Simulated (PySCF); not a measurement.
Gas-phase reaction: 2 Si₂H₆ + H₃SiSiCl₃ ⇌ 3 SiHCl + 3 SiH₄

Computed with PySCF and rigid-rotor harmonic-oscillator thermochemistry at 1 bar. † marks an energy on the PBE0/def2-TZVP geometry and frequencies; other levels use their own. CCSD(T) freezes the core. 6-31G* has spherical d functions here. All species are closed-shell singlets. B3LYP is the form with VWN-RPA correlation. H₃SiSiCl₃, SiHCl: computed as isolated molecules; such fragments, hydroxides, amides, oligomers or adducts are transient or little studied in the gas. CCSD(T) isn't extrapolated to the basis-set limit.

| level | ΔH°(298 K), kJ |
|---|---|
| B3LYP/6-31G* | ___ |
| B3LYP/def2-TZVP† | 507 |
| CCSD(T)/def2-SVP† | 526 |
| M06-2X/def2-TZVP† | ___ |
| PBE0/def2-TZVP | 602 |
| LDA/def2-TZVP† | ___ |
| ωB97M-V/def2-TZVP† | 544 |

Question: Some entries are withheld; supply them.

Answer: 
- B3LYP/6-31G*, ΔH°(298 K), kJ: 512
- M06-2X/def2-TZVP†, ΔH°(298 K), kJ: 548
- LDA/def2-TZVP†, ΔH°(298 K), kJ: 667
